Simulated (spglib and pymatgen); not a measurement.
YbSmSe3 in Cmcm

Space group Cmcm (No. 63); a = 4.0740 Å, b = 14.4350 Å, c = 9.2606 Å, α = 90.00°, β = 90.00°, γ = 90.00°

| atom | site | symmetry | x | y | z |
|---|---|---|---|---|---|
| Yb | 4a | 2/m.. | 0.0000 | 0.0000 | 0.0000 |
| Sm | 4c | m2m | 0.0000 | 0.2483 | 0.7500 |
| Se | 4c | m2m | 0.0000 | 0.1113 | 0.2500 |
| Se | 8f | m.. | 0.0000 | 0.3572 | 0.0761 |

Generate every atomic position in the conventional cell.

20 atoms, in fractional coordinates:

| atom | x | y | z |
|---|---|---|---|
| Yb | 0.0000 | 0.0000 | 0.0000 |
| Yb | 0.0000 | 0.0000 | 0.5000 |
| Yb | 0.5000 | 0.5000 | 0.0000 |
| Yb | 0.5000 | 0.5000 | 0.5000 |
| Sm | 0.0000 | 0.2483 | 0.7500 |
| Sm | 0.0000 | 0.7517 | 0.2500 |
| Sm | 0.5000 | 0.2517 | 0.2500 |
| Sm | 0.5000 | 0.7483 | 0.7500 |
| Se | 0.0000 | 0.1113 | 0.2500 |
| Se | 0.0000 | 0.8887 | 0.7500 |
| Se | 0.5000 | 0.3887 | 0.7500 |
| Se | 0.5000 | 0.6113 | 0.2500 |
| Se | 0.0000 | 0.3572 | 0.0761 |
| Se | 0.0000 | 0.3572 | 0.4239 |
| Se | 0.0000 | 0.6428 | 0.5761 |
| Se | 0.0000 | 0.6428 | 0.9239 |
| Se | 0.5000 | 0.1428 | 0.5761 |
| Se | 0.5000 | 0.1428 | 0.9239 |
| Se | 0.5000 | 0.8572 | 0.0761 |
| Se | 0.5000 | 0.8572 | 0.4239 |

Structure: Materials Project mp-11788, relaxed with DFT. By spglib and pymatgen, symprec 0.01 Å.
